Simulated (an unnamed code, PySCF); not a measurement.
The pair A = FH2Sb (SMILES [F][SbH2]) (first 4 atoms), B = FH2Sb (SMILES [F][SbH2]); geometry from B3LYP-D3(BJ)/def2-TZVP.
(charge 0, multiplicity 1):
```json
[
 {"atom": "F", "x (Å)": "1.0039", "y (Å)": "-0.0292", "z (Å)": "0.9128"},
 {"atom": "Sb", "x (Å)": "-0.7070", "y (Å)": "-0.0093", "z (Å)": "-0.0477"},
 {"atom": "H", "x (Å)": "-1.1484", "y (Å)": "-1.5950", "z (Å)": "0.4409"},
 {"atom": "H", "x (Å)": "0.0398", "y (Å)": "-0.6568", "z (Å)": "-1.4681"},
 {"atom": "F", "x (Å)": "-1.0028", "y (Å)": "0.1267", "z (Å)": "2.8331"},
 {"atom": "Sb", "x (Å)": "0.6735", "y (Å)": "-0.2379", "z (Å)": "3.7855"},
 {"atom": "H", "x (Å)": "0.7936", "y (Å)": "-1.8552", "z (Å)": "3.2215"},
 {"atom": "H", "x (Å)": "-0.1936", "y (Å)": "-0.7897", "z (Å)": "5.1776"}
]
```

Cores are frozen in the correlated methods. Filled d and f shells under p-block atoms count as core. CBS: X⁻³ extrapolation of the correlation energy, Hartree–Fock from the larger set.

Run with the unnamed code (Gaussian orbitals); PySCF for the dispersion terms. Each number belongs to the level named beside it. In def2 rows elements past Kr take small-core potentials, without spin–orbit coupling.

The monomers are drawn apart, rigid, along the line of their centres of mass. Counterpoise-corrected interaction energies (kcal/mol):

```tsv
level	R = 4.872 Å	R = 6.031 Å
PBE/def2-TZVPPD	-2.1202	-0.6460
PBE-D3(BJ)/def2-TZVPPD	-2.9273	-0.9001
wB97M-V/def2-TZVPPD	-3.0119	-0.9127
MP2/CBS(def2-SVPD, def2-TZVPPD) + ΔCCSD(T)/def2-SVPD	-2.9577	-0.9090
```

Problem. R is the distance of the centres of mass. Find the local exponent m of E ∝ R⁻ᵐ between the two points.

Solution. 
m = ln(E₁/E₂)/ln(R₂/R₁): PBE/def2-TZVPPD 5.6; PBE-D3(BJ)/def2-TZVPPD 5.5; wB97M-V/def2-TZVPPD 5.6; MP2/CBS(def2-SVPD, def2-TZVPPD) + ΔCCSD(T)/def2-SVPD 5.5. For scale, two fixed dipoles give m = 3, dipole and quadrupole 4, quadrupoles 5, and dispersion or dipole-induced dipole 6 at long range; at these distances several terms mix, and what is left of overlap and damping shifts m, so it need not match one of them.

The unnamed code is a first-principles code.
